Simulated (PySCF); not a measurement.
Gas-phase reaction: 4 C2F5 → 5 CF4 + 3 C

Method: PySCF energies plus ideal-gas RRHO corrections (1 bar). † marks an energy on the PBE0/def2-TZVP geometry and frequencies; other levels use their own. 6-31G* has spherical d functions here. Open shells (unrestricted): C2F5 (multiplicity 2), C (multiplicity 3); the rest are closed-shell singlets. Spin-orbit splitting is ignored; it lowers the true energy and changes the entropy of C. B3LYP is the form with VWN-RPA correlation. C2F5: computed as isolated molecules; such fragments, hydroxides, amides, oligomers or adducts are transient or little studied in the gas.

```
level               ΔH°(298 K), kJ
------------------  --------------
B3LYP/6-31G*            (withheld)
HF/6-31G*                      630
PBE/def2-SVP                  1288
PBE0/def2-SVP†                1196
r2SCAN/def2-TZVP†       (withheld)
ωB97X-V/def2-TZVP†      (withheld)
```

Question: Some entries are withheld; supply them.

Answer: 
- B3LYP/6-31G*, ΔH°(298 K), kJ: 1112
- r2SCAN/def2-TZVP†, ΔH°(298 K), kJ: 1194
- ωB97X-V/def2-TZVP†, ΔH°(298 K), kJ: 1132
